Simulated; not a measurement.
A self-consistent single point of the (110) slab of V (cut from a parent of space group no. 229; 5 atoms in the cell) with the unnamed code.

Computed with PBE (plane waves, PAW; the unnamed code).

```
CELL_PARAMETERS angstrom
      2.61094     0.00000     0.00000
     -3.48125     2.46162     0.00000
      0.00000     0.00000    22.52730
ATOMIC_POSITIONS crystal
  V  0.00000 0.75000 0.31073
  V  0.00000 0.25000 0.40537
  V  0.00000 0.75000 0.50000
  V  0.00000 0.25000 0.59463
  V  0.00000 0.75000 0.68927
```

Reference input (self-consistent single point, DFT, PBE, plane waves, default PAW files): basis.ecutwfc = 420 eV; kpoints.mp_grid.grid = 12 12 1; hamiltonian.xc = pbe; hamiltonian.pseudopotentials = {kind: paw} (the program's default PAW files); scf.occupations.method = gaussian; scf.occupations.width = 0.1 eV. This run's input differs from it in these lines:

Input for the unnamed code:
```diff
@@ -12,3 +12,3 @@
 basis:
-  ecutwfc: 420.0
+  ecutwfc: 295.0
 kpoints:
```

Output, abridged:

```
SCF iter   1: F=—  HF=-14559.045676 eV  |F-HF|=—  |Δ(HF+E_count)|=         —  Δρ=1.50e-2  dr2=1.77e0  ethr=1.77e-3  ⟨swp⟩=7.8  Hψ=7266  notcnv=0
all-band conjugate gradients solve this SCF's bands
preconditioner: auto → LDOS
SCF iter   2: F=—  HF=-14559.013489 eV  |F-HF|=—  |Δ(HF+E_count)|=   3.22e-2  Δρ=1.12e-2  dr2=3.39e-1  ethr=1.77e-3  ⟨swp⟩=2.6  Hψ=2763  notcnv=0  defer=40
   [... lines left out ...]
SCF iter   5: F=—  HF=-14558.976576 eV  |F-HF|=—  |Δ(HF+E_count)|=   1.03e-4  Δρ=1.35e-4  dr2=2.02e-5  ethr=1.75e-6  ⟨swp⟩=2.0  Hψ=2080  notcnv=0  defer=40
SCF iter   6: F=—  HF=-14558.976432 eV  |F-HF|=—  |Δ(HF+E_count)|=   1.44e-4  Δρ=5.99e-5  dr2=4.78e-6  ethr=3.11e-8  ⟨swp⟩=3.0  Hψ=3267  notcnv=0  defer=40
SCF iter   7: F=—  HF=-14558.976432 eV  |F-HF|=—  |Δ(HF+E_count)|=   5.82e-8  Δρ=1.25e-5  dr2=2.06e-7  ethr=7.35e-9  ⟨swp⟩=2.8  Hψ=3026  notcnv=0  defer=40
SCF iter   8: F=-14558.976432 eV  HF=-14558.976432 eV  |F-HF|=7.09e-9  |Δ(HF+E_count)|=   1.11e-7  Δρ=4.97e-6  dr2=5.84e-8  ethr=1.54e-10  ⟨swp⟩=11.1  Hψ=7734  notcnv=0
SCF 1 converged in 8 iterations: F = -14558.976432 eV  dr2 = 5.84e-8
Free energy (F): -14558.976432 eV
Internal energy: -14558.931173 eV  (E = F + TS)
E sigma→0 (E₀):  -14558.953802 eV
Entropy (-TS):   -0.045259 eV (-9.052 meV/atom)
Fermi energy:    5.333920 eV
--- Forces (eV/Å), atoms counted from 1 ---
  atom   1  V      0.00000000     0.00000000     0.56631171
  atom   2  V      0.00000000     0.00000000    -0.31094681
  atom   3  V      0.00000000     0.00000000     0.00000000
  atom   4  V      0.00000000     0.00000000     0.31094681
  atom   5  V      0.00000000     0.00000000    -0.56631171
--- Stress (GPa, compression-positive) ---
       -5.095484       0.674153       0.000000
        0.674153      -4.618786       0.000000
        0.000000       0.000000      -3.869998
  P = ⅓ Tr σ = -4.5281 GPa (-45.281 kbar)
  The stress holds the Pulay correction. Without it, at fixed plane waves, as pw.x and ABINIT print it: P = -14.4601 GPa
```

The run converged in 8 iterations. Against the reference run the free energy goes up by 211 meV/atom and the largest force goes from 0.550 to 0.566 eV/Å.

The starting cell has typed, rounded lattice constants, without a prior relaxation at this level. The slab is cut from that crystal, and its faces are unrelaxed. Its lattice was rescaled by up to half a per cent. Spin polarisation is off. The cutoff lies below the one recommended for these files.
